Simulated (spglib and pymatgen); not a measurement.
# Yb$_{5}$Ag$_{3}$ in I4/mcm

Space group I4/mcm (No. 140); a = b = 7.897 Å, c = 14.733 Å, α = β = γ = 90.00°

```json
[
 {"atom": "Yb", "site": "16l", "symmetry": "..m", "x": "0.1673", "y": "0.3327", "z": "0.1448"},
 {"atom": "Yb", "site": "4c", "symmetry": "4/m..", "x": "0.0000", "y": "0.0000", "z": "0.0000"},
 {"atom": "Ag", "site": "8h", "symmetry": "m.2m", "x": "0.3705", "y": "0.1295", "z": "0.0000"},
 {"atom": "Ag", "site": "4a", "symmetry": "422", "x": "0.0000", "y": "0.0000", "z": "0.2500"}
]
```

Problem. What layers does a cut along (100) meet, and what is the surface unit cell?

Solution. Surface mesh 7.897 Å × 14.733 Å, angle 90.0°, area 116.34 Å². The stacking repeats (up to a lateral shift) every 3.949 Å. Layers (atoms within 0.1 Å grouped), per mesh:

| layer | height (Å) | atoms | gap to next (Å) |
|---|---|---|---|
| 1 | 0.00 | Yb4 | 0.30 |
| 2 | 0.30 | Ag2 | 1.02 |
| 3 | 1.32 | Ag2 Yb2 | 1.02 |
| 4 | 2.34 | Ag2 | 0.30 |
| 5 | 2.64 | Yb4 | 1.31 |

The structure is the DFT-relaxed one (GGA, GGA+U or r2SCAN) of Materials Project entry mp-571212. Worked out with spglib and pymatgen to 0.01 Å.
